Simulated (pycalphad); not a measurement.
CALPHAD calculation (pycalphad, COST 507 light-alloy database (1999)), 1 atm. These are 1990s assessments: newer ones move some temperatures and phases. Phase fractions are per mole of atoms.

Q: Compare equilibrium and Scheil-Gulliver solidification of Al-2.494Zn-25.08Sn (wt.%).

A: Both start at the liquidus, 620 °C. In full equilibrium the last liquid goes at 220 °C (range 400 K), and at 187 °C the alloy holds fcc + bct (Sn). With no diffusion in the solid (Scheil-Gulliver, steps of 2 K) the liquid lasts to an invariant point at 197 °C (range 423 K), where the last 0.05 of it freezes; the solid then holds fcc 0.92, bct (Sn) 0.07, hcp (Zn) 0.01.

```tsv
last step ahead of the change, T (°C)	liquid left there	liquid composition there (wt.%)	solids forming below it
620	1.00	2.5 Zn, 25.1 Sn	fcc
211	0.08	4.7 Zn, 95.0 Sn	bct (Sn) + fcc
197	0.05	7.9 Zn, 91.8 Sn	bct (Sn) + fcc + hcp (Zn)
```
Solids once formed stay as they are in this model, so peritectic reactions do not proceed; the changes are located to one step.
